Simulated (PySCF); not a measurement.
Input file for PySCF: R-HF/3-21G on C2H6AlF (SMILES C[CH2][AlH][F]), a point of a torsion scan.

```python
from pyscf import gto, scf, dft, mp
from pyscf.data.elements import chemcore

mol = gto.M(
    atom='''
    C    -0.66961271    0.79918484   -0.18724362
    C    -0.71802922   -0.71170015    0.12225419
    Al   -0.21877241   -1.11295935    2.02184865
    F     0.49882289    0.01197253    2.99184326
    H    -0.04978613    1.33346187    0.53724506
    H    -1.66768610    1.22937133   -0.11976835
    H    -0.28253656    0.99733291   -1.18442599
    H     0.00686272   -1.22835960   -0.52377583
    H    -1.68582154   -1.12902554   -0.17231988
    H    -0.42109743   -2.46111874    2.71145067
    ''',
    basis='3-21g',
    charge=0, spin=0, verbose=3, max_memory=1800)
mf = scf.RHF(mol)
mf.conv_tol = 1e-8
mf.max_cycle = 100
mf.kernel()
if not mf.converged:
    mf = mf.newton().run(mf.mo_coeff, mf.mo_occ)
```

The log:

```
converged SCF energy = -418.356632546105
```

Self-consistency was reached.

Cost: roughly 0.3 core-seconds.
